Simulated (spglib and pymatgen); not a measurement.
An unreduced description of a crystal follows.

```yaml
crystal:
  lattice:
    - [0.00000, 17.44390, 0.00000]
    - [3.83545, 0.00000, 5.56979]
    - [1.91772, -8.72195, 0.00000]
  atoms:
    - { symbol: Mg, position: [0.01567, 0.17252, 0.21221] }
    - { symbol: Mg, position: [0.37791, 0.67252, 0.21221] }
    - { symbol: Pm, position: [0.03416, 0.67252, 0.21221] }
    - { symbol: Pm, position: [0.67434, 0.17252, 0.21221] }
    - { symbol: Pm, position: [0.71924, 0.67252, 0.21221] }
    - { symbol: Pm, position: [0.35942, 0.17252, 0.21221] }
```

Problem. Reduce this cell to its standard setting and name the space group.

Solution. Orthorhombic, point group mmm, Pearson symbol oS12; the primitive cell holds 6 atoms. Sites, in one of the equivalent choices of origin:

Space group Cmcm (No. 63); a = 3.8354 Å, b = 17.4439 Å, c = 5.5698 Å, α = β = γ = 90.00°

| atom | site | symmetry | x | y | z |
|---|---|---|---|---|---|
| Pm | 4c | m2m | 0.0000 | 0.0874 | 0.7500 |
| Pm | 4c | m2m | 0.0000 | 0.2275 | 0.2500 |
| Mg | 4c | m2m | 0.0000 | 0.5689 | 0.2500 |

Coordinates from mp-1186483 of the Materials Project (computed, not measured). Analysis: spglib and pymatgen, 0.01 Å.
